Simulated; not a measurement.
DFT, PBEsol, plane waves, the program's default PAW files: KCaBr3, atoms displaced (from the phase in space group 11, mp-998599) (K2Ca2Br6), 10 atoms. Basis and mesh were picked for this test and aren't claimed converged.

```json
{
  "cell": "4.27, 10.75, 7.38 Å; 90, 106.8, 90°",
  "distance_to_the_nearest_atom": "2.81 to 3.25 Å",
  "task": "single point",
  "k mesh": "6×2×4",
  "hamiltonian.xc": "pbesol",
  "kind_of_files": "paw",
  "scf.occupations.method": "fermi_dirac",
  "scf.occupations.width": "0.05 eV",
  "output.forces": "true",
  "binding of workers (--pin)": "off",
  "k-point pools (--kpoint-pools)": "1",
  "memory maximum (--max-ram)": "8GiB",
  "accuracy": "medium (default)",
  "basis.precision": "auto (default)",
  "basis.xc_grid": "2 (default)",
  "scf.mixing.algorithm": "auto (default)",
  "scf.mixing.preconditioner": "auto (default)",
  "scf.convergence.dr2_threshold": "3.24254e-07 (default)",
  "scf.lower_state_search": "light (default)",
  "k-points after symmetry": "28",
  "bands_at_the_start": "50",
  "electrons": "80",
  "plane waves at Γ": "6311",
  "cutoff (eV)": "420",
  "FFT grid": "30×72×50",
  "symmetry_operations": "1"
}
```

One run each.

All on 4 threads. Base settings, kept where nothing else is said: scf.eigensolver.kind = auto (default), scf.eigensolver.mixed_precision = false (default), scf.eigensolver.cushion = auto (default), scf.eigensolver.full_accuracy = false (default), scf.algorithm = auto (default) (scf.eigensolver.max_subspace_factor, scf.eigensolver.real_solve not set). The settings tried:
- scf.eigensolver.kind = davidson, scf.eigensolver.mixed_precision = true
- scf.eigensolver.mixed_precision = true
- scf.algorithm = density_mixing
- scf.eigensolver.kind = davidson
- scf.algorithm = direct_min
- scf.eigensolver.full_accuracy = true
- scf.eigensolver.kind = davidson, scf.eigensolver.max_subspace_factor = 2
- scf.eigensolver.kind = davidson, scf.eigensolver.cushion = true
- scf.eigensolver.real_solve = false
- scf.eigensolver.kind = davidson, scf.eigensolver.max_subspace_factor = 6
- the base settings

Which settings need the fewest applications of H to a band, which the most, and do any fail to converge?

Fewest applications of H to a band, with those close behind: scf.eigensolver.real_solve = false (23425); the base settings (23477); scf.algorithm = density_mixing (23477). Most among those that reach the base run's result: scf.algorithm = direct_min (67452). All converged.

| setting | applications of H to a band | SCF iterations (all cycles of the run, searches included) | end |
|---|---|---|---|
| scf.eigensolver.real_solve = false | 23425 | 7 | converged |
| the base settings | 23477 | 7 | converged |
| scf.algorithm = density_mixing | 23477 | 7 | converged |
| scf.eigensolver.kind = davidson, scf.eigensolver.max_subspace_factor = 6 | 31155 | 6 | converged |
| scf.eigensolver.kind = davidson, scf.eigensolver.mixed_precision = true | 31899 | 6 | converged |
| scf.eigensolver.mixed_precision = true | 31899 | 6 | converged |
| scf.eigensolver.kind = davidson | 32132 | 6 | converged |
| scf.eigensolver.kind = davidson, scf.eigensolver.cushion = true | 33480 | 6 | converged |
| scf.eigensolver.kind = davidson, scf.eigensolver.max_subspace_factor = 2 | 37375 | 6 | converged |
| scf.eigensolver.full_accuracy = true | 49900 | 6 | converged |
| scf.algorithm = direct_min | 67452 | 6 | converged |

An iteration's cost differs between solvers, so these counts don't give the time.

Keys are those of the program.
